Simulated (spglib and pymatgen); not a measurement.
**TbSiPd$_{2}$: a form to analyse**

```
CELL_PARAMETERS angstrom
      7.33677     0.00000     0.00000
      0.00000     6.92624     0.00000
      0.00000     0.00000     5.53885
ATOMIC_POSITIONS crystal
  Tb 0.47122 0.75000 0.14310
  Tb 0.52878 0.25000 0.85690
  Tb 0.02878 0.25000 0.64310
  Tb 0.97122 0.75000 0.35690
  Si 0.12317 0.75000 0.85656
  Si 0.87683 0.25000 0.14344
  Si 0.37683 0.25000 0.35656
  Si 0.62317 0.75000 0.64344
  Pd 0.32308 0.55202 0.59338
  Pd 0.67692 0.44798 0.40662
  Pd 0.17692 0.44798 0.09338
  Pd 0.82308 0.55202 0.90662
  Pd 0.82308 0.94798 0.90662
  Pd 0.17692 0.05202 0.09338
  Pd 0.67692 0.05202 0.40662
  Pd 0.32308 0.94798 0.59338
```

Problem. Give the reciprocal lattice vectors (with 2π) and the volume of the Brillouin zone.

Solution. rows in 1/Å:
```
0.8564  0.0000  0.0000
0.0000  0.9072  0.0000
0.0000  0.0000  1.1344
```

Zone volume 0.8813 Å⁻³.

Problem. How many irreducible k-points remain of a Γ-centred 5×5×6 mesh, with time reversal?

Solution. 36 of 150.

The structure is the DFT-relaxed one (GGA, GGA+U or r2SCAN) of Materials Project entry mp-1208310. Worked out with spglib and pymatgen to 0.01 Å.
